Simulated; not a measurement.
DFT, PBE, plane waves, the program's default PAW files: Pt, long cell, atoms displaced (from the phase in space group 194, mp-2647022) (Pt16), 16 atoms. Basis and mesh were picked for this test and aren't claimed converged.

```json
{
  "cell": "2.76, 2.76, 38.34 Å; 90, 90, 120°",
  "distance_to_the_nearest_atom": "2.77 to 2.87 Å",
  "task": "single point",
  "k mesh": "8×8×1",
  "hamiltonian.xc": "pbe",
  "kind_of_files": "paw",
  "scf.occupations.method": "fermi_dirac",
  "scf.occupations.width": "0.1 eV",
  "output.forces": "true",
  "binding of workers (--pin)": "off",
  "k-point pools (--kpoint-pools)": "1",
  "memory maximum (--max-ram)": "8GiB",
  "accuracy": "medium (default)",
  "basis.precision": "auto (default)",
  "basis.xc_grid": "2 (default)",
  "scf.eigensolver.kind": "auto (default)",
  "scf.convergence.dr2_threshold": "2.53034e-07 (default)",
  "scf.lower_state_search": "light (default)",
  "k-points after symmetry": "34",
  "bands_at_the_start": "173",
  "electrons": "288",
  "plane waves at Γ": "4947",
  "cutoff (eV)": "420",
  "FFT grid": "20×20×270",
  "symmetry_operations": "1"
}
```

One run each.

All on 4 threads. Base settings, kept where nothing else is said: scf.mixing.algorithm = auto (default), scf.mixing.preconditioner = auto (default) (scf.mixing.beta, scf.mixing.ndim not set). The settings tried:
- scf.mixing.algorithm = broyden, scf.mixing.beta = 0.7
- scf.mixing.preconditioner = none
- scf.mixing.algorithm = broyden, scf.mixing.beta = 1
- scf.mixing.algorithm = broyden
- scf.mixing.algorithm = msr1
- scf.mixing.algorithm = broyden, scf.mixing.beta = 0.3
- scf.mixing.algorithm = anderson
- scf.mixing.algorithm = broyden, scf.mixing.preconditioner = none
- scf.mixing.preconditioner = kerker
- scf.mixing.algorithm = broyden, scf.mixing.preconditioner = kerker
- scf.mixing.algorithm = anderson, scf.mixing.ndim = 1
- scf.mixing.preconditioner = local_kerker
- scf.mixing.preconditioner = ldos
- scf.mixing.algorithm = broyden, scf.mixing.beta = 0.1
- scf.mixing.preconditioner = kerker_dos
- the base settings

Name the extremes by SCF iterations (all cycles of the run, searches included): fewest, most, and any that don't converge.

Fewest SCF iterations (all cycles of the run, searches included), with those close behind: the base settings (7); scf.mixing.preconditioner = ldos (8); scf.mixing.algorithm = broyden, scf.mixing.beta = 0.3 (10). Most among those that reach the base run's result: scf.mixing.preconditioner = none (54). No count from: scf.mixing.algorithm = broyden, scf.mixing.preconditioner = none (unfinished when stopped at the time that we allowed, after 34 SCF iterations (all cycles of the run, searches included)); scf.mixing.algorithm = anderson, scf.mixing.ndim = 1 (unfinished when stopped at the time that we allowed, after 44 SCF iterations (all cycles of the run, searches included)). All the others converged.

```json
[
 {"setting": "the base settings", "SCF iterations (all cycles of the run, searches included)": "7", "applications of H to a band": "65703", "end": "converged"},
 {"setting": "scf.mixing.preconditioner = ldos", "SCF iterations (all cycles of the run, searches included)": "8", "applications of H to a band": "97318", "end": "converged"},
 {"setting": "scf.mixing.algorithm = broyden, scf.mixing.beta = 0.3", "SCF iterations (all cycles of the run, searches included)": "10", "applications of H to a band": "88107", "end": "converged"},
 {"setting": "scf.mixing.algorithm = msr1", "SCF iterations (all cycles of the run, searches included)": "11", "applications of H to a band": "88142", "end": "converged"},
 {"setting": "scf.mixing.algorithm = broyden", "SCF iterations (all cycles of the run, searches included)": "11", "applications of H to a band": "88155", "end": "converged"},
 {"setting": "scf.mixing.algorithm = anderson", "SCF iterations (all cycles of the run, searches included)": "11", "applications of H to a band": "88763", "end": "converged"},
 {"setting": "scf.mixing.preconditioner = kerker", "SCF iterations (all cycles of the run, searches included)": "11", "applications of H to a band": "88142", "end": "converged"},
 {"setting": "scf.mixing.algorithm = broyden, scf.mixing.preconditioner = kerker", "SCF iterations (all cycles of the run, searches included)": "11", "applications of H to a band": "88155", "end": "converged"},
 {"setting": "scf.mixing.algorithm = broyden, scf.mixing.beta = 0.7", "SCF iterations (all cycles of the run, searches included)": "12", "applications of H to a band": "93623", "end": "converged"},
 {"setting": "scf.mixing.preconditioner = kerker_dos", "SCF iterations (all cycles of the run, searches included)": "13", "applications of H to a band": "96308", "end": "converged"},
 {"setting": "scf.mixing.algorithm = broyden, scf.mixing.beta = 0.1", "SCF iterations (all cycles of the run, searches included)": "13", "applications of H to a band": "110326", "end": "converged"},
 {"setting": "scf.mixing.algorithm = broyden, scf.mixing.beta = 1", "SCF iterations (all cycles of the run, searches included)": "13", "applications of H to a band": "93780", "end": "converged"},
 {"setting": "scf.mixing.preconditioner = local_kerker", "SCF iterations (all cycles of the run, searches included)": "25", "applications of H to a band": "171324", "end": "converged"},
 {"setting": "scf.mixing.preconditioner = none", "SCF iterations (all cycles of the run, searches included)": "54", "applications of H to a band": "340879", "end": "converged"}
]
```

7 planned settings were not run, for want of time.

Keys are those of the program.
